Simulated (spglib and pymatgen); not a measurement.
Space group Pnma (No. 62); a = 12.696 Å, b = 4.116 Å, c = 14.916 Å, α = β = γ = 90.00°

```
atom  site  symmetry       x       y       z
----  ----  --------  ------  ------  ------
Ba      4c       .m.  0.2397  0.7500  0.3342
Lu      4c       .m.  0.0612  0.7500  0.1091
Lu      4c       .m.  0.4201  0.2500  0.0992
Se      4c       .m.  0.2050  0.2500  0.1562
Se      4c       .m.  0.1223  0.2500  0.4752
Se      4c       .m.  0.0261  0.2500  0.7164
Se      4c       .m.  0.4155  0.2500  0.4250
```

Question: Describe the stacking of atomic layers parallel to (010) and the surface mesh of an ideal cut.

Answer: Surface mesh 12.696 Å × 14.916 Å, angle 90.0°, area 189.38 Å². The stacking repeats (up to a lateral shift) every 4.116 Å. Layers (atoms within 0.1 Å grouped), per mesh:

```
layer  height (Å)        atoms  formal charge  gap to next (Å)
-----  ----------  -----------  -------------  ---------------
1            0.00  Ba2 Lu4 Se8              0             2.06
2            2.06  Ba2 Lu4 Se8              0             2.06
```

With formal charges Ba +2, Lu +3, Se -2: every layer is neutral, Tasker type I (non-polar).

Coordinates from mp-1192674 of the Materials Project (computed, not measured). Worked out with spglib and pymatgen to 0.01 Å.
